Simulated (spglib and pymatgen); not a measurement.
Space group P-4m2 (No. 115); a = 4.0039 Å, b = 4.0039 Å, c = 5.6232 Å, α = 90.00°, β = 90.00°, γ = 90.00°

```json
[
 {"atom": "Zn", "site": "1a", "symmetry": "-4m2", "x": "0.0000", "y": "0.0000", "z": "0.0000"},
 {"atom": "Sn", "site": "1c", "symmetry": "-4m2", "x": "0.5000", "y": "0.5000", "z": "0.5000"},
 {"atom": "P", "site": "2g", "symmetry": "2mm.", "x": "0.0000", "y": "0.5000", "z": "0.2271"}
]
```

Q: Generate every atomic position in the conventional cell.

A: 4 atoms, in fractional coordinates:

```
atom       x       y       z
----  ------  ------  ------
Zn    0.0000  0.0000  0.0000
Sn    0.5000  0.5000  0.5000
P     0.0000  0.5000  0.2271
P     0.5000  0.0000  0.7729
```

The structure is the DFT-relaxed one (GGA, GGA+U or r2SCAN) of Materials Project entry mp-1215429. (spglib and pymatgen; tolerance 0.01 Å.)
